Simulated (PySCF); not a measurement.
GeH8N2Si, SMILES [GeH3][NH][SiH2]N. Atoms are numbered in the order given.

```xyz
12

Si     1.6722     0.2655    -0.3582
N      2.8011     0.4608     0.9378
N      0.2413    -0.5126     0.2403
Ge    -1.5317    -0.1374    -0.1109
H      2.4429    -0.5074    -1.3812
H      1.1591     1.5113    -1.0097
H      2.5809     1.0247     1.7528
H      3.7990     0.4441     0.7539
H      0.3941    -1.3555     0.7913
H     -2.3441    -0.3645     1.1836
H     -2.1139    -1.0443    -1.2222
H     -1.6105     1.3348    -0.5522
```

Geometry optimised at B3LYP-D3(BJ)/def2-SVP. The structure was generated by enumeration, and PubChem lists no compound with its InChIKey, so it may never have been made. One conformer was computed; it need not be the lowest.

Computed with CAM-B3LYP/def2-TZVP (PySCF).

ESP charges are fitted to the potential on shells at 1.4 to 2.0 van der Waals radii. Atomic charges (e):

| atom | meta-Löwdin | ESP fit | Löwdin | IAO |
|---|---|---|---|---|
| Si1 | 0.87 | 0.66 | 0.07 | 1.05 |
| N2 | -0.75 | -1.07 | -0.28 | -0.87 |
| N3 | -0.78 | -0.57 | -0.30 | -0.92 |
| Ge4 | 0.50 | 0.26 | 0.34 | 0.64 |
| H5 | -0.15 | -0.13 | -0.05 | -0.18 |
| H6 | -0.15 | -0.13 | -0.05 | -0.19 |
| H7 | 0.23 | 0.41 | 0.15 | 0.26 |
| H8 | 0.24 | 0.41 | 0.16 | 0.27 |
| H9 | 0.23 | 0.32 | 0.17 | 0.26 |
| H10 | -0.08 | -0.05 | -0.07 | -0.11 |
| H11 | -0.09 | -0.06 | -0.07 | -0.12 |
| H12 | -0.07 | -0.03 | -0.06 | -0.09 |
